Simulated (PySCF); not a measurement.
A family of related molecules: H2E=E'H2. Gas-phase values, no solvent. One relaxed conformer stands for each flexible species; it need not be the lowest. Strings in code marks are SMILES.

The adiabatic ionisation energy (no zero-point term) from two functionals at the same geometries (CAM-B3LYP-D3(BJ)/def2-TZVP), both in PySCF: PBE-D3(BJ)/def2-TZVP and TPSSh-D3(BJ)/def2-TZVP. 

| species | TPSSh-D3(BJ)/def2-TZVP (eV) |
|---|---|
| `C=[SiH2]` | 8.57 |
| `[GeH2]=[CH2]` | 8.37 |
| `[SiH2]=[SiH2]` | 7.83 |

Question: What does PBE-D3(BJ)/def2-TZVP give for each?

Answer: 
- `C=[SiH2]`: 8.73
- `[GeH2]=[CH2]`: 8.53
- `[SiH2]=[SiH2]`: 7.90
Over these rows, drawn at random from the members with no instability flagged (it was tested for open shells, ions and some series alone), PBE minus TPSSh-D3(BJ): mean +0.13 eV, from +0.07 eV to +0.16 eV.
